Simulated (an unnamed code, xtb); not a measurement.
One start, two levels: CAl3, start arrangement: planar ring, atoms in the order Al-Al-Al-C.

```xyz
4

Al    -0.0834     1.1622    -1.0667
Al    -1.5001     0.2722     0.4137
Al     0.0834    -1.1622     1.0667
C      1.5001    -0.2722    -0.4137
```
Charge 0, spin multiplicity 2.

With GFN2-xTB (xtb) the first stationary point (minimum) lies 240.2 kJ/mol below the start; the atoms rearrange to a network that is planar, 5 bonds (1 Al with 2 neighbours, 2 Al with 3 neighbours, 1 C with 2 neighbours); point group C2v.

Q: What does PBE-D3(BJ)/def2-TZVP, unrestricted as run in the unnamed code give from the same start?

A: A different structure: the first stationary point (minimum) lies 195.8 kJ/mol below the start; the network of the start is kept, and the end is planar, 4 bonds (3 Al with 2 neighbours, 1 C with 2 neighbours); point group C2v.
Bonds (Å): Al1–Al2 2.668, Al1–C4 1.882, Al2–Al3 2.668, Al3–C4 1.882; angles (°): Al2–Al1–C4 92.6, Al1–Al2–Al3 68.6, Al2–Al3–C4 92.6, Al1–C4–Al3 106.2. The multiplicity was held at 2; other spin states were not compared, and one may lie lower.
GFN2-xTB: This xTB method has no spin polarisation; the multiplicity only sets the occupations.
PBE-D3(BJ): <S²> = 0.81. Bonds are judged by distance (1.2 times the sum of covalent radii, 1.32 for bridging hydrogen, 1.5 where pieces are held stiffly; atoms across a flat four-ring of two O, N, S or halogen bridges, and doubly bridged s-block atoms, are not joined).
